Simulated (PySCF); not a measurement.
Constitutional and geometric isomers with formula CH5B3. Gas-phase values, no solvent. One relaxed conformer stands for each flexible species; it need not be the lowest. Strings in code marks are SMILES.

Quantity: vertical ionisation energy (energy after one electron is removed minus that of the parent at the parent's geometry), in eV.

Level 1: TPSSh-D3(BJ)/def2-TZVP // CAM-B3LYP-D3(BJ)/def2-TZVP (PySCF)
Level 2: minus the HOMO energy of B3LYP/6-31G* // CAM-B3LYP-D3(BJ)/def2-TZVP (PySCF)
Level 3: minus the HOMO energy of CAM-B3LYP-D3(BJ)/def2-TZVP (PySCF)
Level 4: minus the HOMO energy of PBE-D3(BJ)/def2-TZVP // CAM-B3LYP-D3(BJ)/def2-TZVP (PySCF)

```csv
species,level 2,level 3,level 4
`BBB=C`,6.44,8.27,6.09
`BB1BC1`,6.83,8.69,6.20
`B=BBC`,5.53,7.28,5.20
```

What does level 1 give for each, and how far do the other levels lie from it on average?


- `BBB=C`: 9.02
- `BB1BC1`: 9.43
- `B=BBC`: 8.01
Mean absolute difference from level 1, which has limits of its own, over these rows (drawn at random from the members that have all these levels): level 2 2.55 eV, level 3 0.74 eV, level 4 2.99 eV.
